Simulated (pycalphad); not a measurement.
Source of the numbers: pycalphad with the COST 507 light-alloy database (1999); pressure 1 atm. The database dates from 1999; later assessments differ in places, in temperatures and in the compounds included. Amounts are mole fractions of atoms.

Q: Give the equilibrium state of Ta-33.17Al (wt.%) at 1477 °C.

A: 
```
T = 1750.00 K, P = 101325 Pa, N = 1 mol of atoms
G = -122292 J/mol, H = 14886 J/mol, S = 78.39 J/(mol K)  (SER reference)
chemical potentials (J/mol): Ta -176175, Al -106106
phase             fraction      x(Ta)      x(Al)
AL3M_D022           0.8939     0.2500     0.7500
LIQUID              0.1061     0.0709     0.9291
```

Q: Give the equilibrium state of Ta-33.17Al (wt.%) at 277 °C.

A: AL3M_D022, fraction 0.924, with 30.9 Al wt.%; FCC_A1, fraction 0.076, with 99.99 Al wt.%.

Database names, with the compositions (at.%) that they take in these runs: AL3M_D022: Al 75 Ta 25. FCC_A1 is fcc.
